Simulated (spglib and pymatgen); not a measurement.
Simulated powder pattern, Fe Kα, λ = 1.93735 Å (kinematic, ideal powder, no thermal factors, no anomalous dispersion; the 14 strongest lines at most, above 1 %, up to 2θ = 90°):

```csv
2θ (°),I/Imax (%)
30.12,8.9
35.54,100
38.55,80
41.54,20
42.98,25
44.65,19
59.59,16
61.31,22
62.62,21
67.68,11
72.03,16
74.45,13
77.66,11
80.02,11
```

Q: Which structure gives this pattern?
A) LiTaO3, R3c, hexagonal axes (No. 161), a = b = 5.1340 Å, c = 13.8163 Å, α = β = 90.00°, γ = 120.00°
B) TbTaO4, P2/c (No. 13), a = 5.1331 Å, b = 5.4631 Å, c = 5.3234 Å, α = γ = 90.00°, β = 96.52°
C) Tb2SO2, P-3m1 (No. 164), a = b = 3.8096 Å, c = 6.6139 Å, α = β = 90.00°, γ = 120.00°
D) TbOF, R-3m, hexagonal axes (No. 166), a = b = 3.8109 Å, c = 18.9771 Å, α = β = 90.00°, γ = 120.00°

A: B, TbTaO4, P2/c (No. 13), a = 5.1331 Å, b = 5.4631 Å, c = 5.3234 Å, α = γ = 90.00°, β = 96.52°

Other candidates: Tb2SO2, DFT-relaxed, Materials Project mp-12668; TbOF, DFT-relaxed, Materials Project mp-14093; LiTaO3, DFT-relaxed, Materials Project mp-3666.

Coordinates from mp-12932 of the Materials Project (computed, not measured). Worked out with spglib and pymatgen to 0.01 Å.
